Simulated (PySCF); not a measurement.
Gas-phase reaction: Sr(OH)₂ → Sr + 2 OH

Energies from PySCF, thermal terms from the rigid-rotor harmonic-oscillator model, ideal gas at 1 bar. The comparison is the NASA 1993 polynomial table, which mixes measured and estimated data. † marks an energy on the PBE0/def2-TZVP geometry and frequencies. MP2 and CCSD(T) freeze the core. Open shells (unrestricted): OH (multiplicity 2, electronic degeneracy 4); the rest are closed-shell singlets. Spin-orbit splitting is ignored; it lowers the true energy and changes the entropy of OH. Sr: scalar-relativistic def2 core potential, no spin-orbit coupling. MP2 isn't extrapolated to the basis-set limit; its ΔH°(298 K) is 801.5 kJ in def2-SVP and 839.4 kJ in def2-TZVPP. CCSD(T) isn't extrapolated to the basis-set limit; its ΔH°(298 K) is 737.4 kJ in def2-SVP and 770.5 kJ in def2-TZVPP. The harmonic model lacks anharmonicity and excited electronic states, which grow with temperature; levels with a mode under 35 cm⁻¹ are left out. Soft modes under 120 cm⁻¹ make the harmonic entropy rough for Sr(OH)₂. The table's entry may be an old estimate for Sr(OH)₂, OH (not checked at source).

ΔH° and ΔS° at 298 K: table 838 kJ, 227 J/K; BLYP/def2-TZVP† 798 kJ, 231 J/K; CCSD(T)/def2-TZVPP† 771 kJ, 231 J/K; HF/def2-TZVP† 532 kJ, 231 J/K; MP2/def2-SVP† 802 kJ, 231 J/K.

Question: With the heat capacities included, give log10 K at 500, 600, 1000, 1200, 1400 K for each.

Answer: 
| T (K) | table | BLYP/def2-TZVP† | CCSD(T)/def2-TZVPP† | HF/def2-TZVP† | MP2/def2-SVP† |
|---|---|---|---|---|---|
| 500 | -75.7 | -71.4 | -68.4 | -43.5 | -71.7 |
| 600 | -61.1 | -57.5 | -55.0 | -34.2 | -57.7 |
| 1000 | -32.0 | -29.8 | -28.3 | -15.8 | -29.9 |
| 1200 | -24.8 | -22.9 | -21.6 | -11.2 | -23.0 |
| 1400 | -19.6 | -17.9 | -16.9 | -8.0 | -18.1 |
Ten kJ in ΔG° is worth 1.04 decades in K at 500 K and 0.37 at 1400 K. Holding ΔH° and ΔS° at their 298 K values would give -19.4 (table), -17.7 (BLYP/def2-TZVP†), -16.7 (CCSD(T)/def2-TZVPP†) at 1400 K.
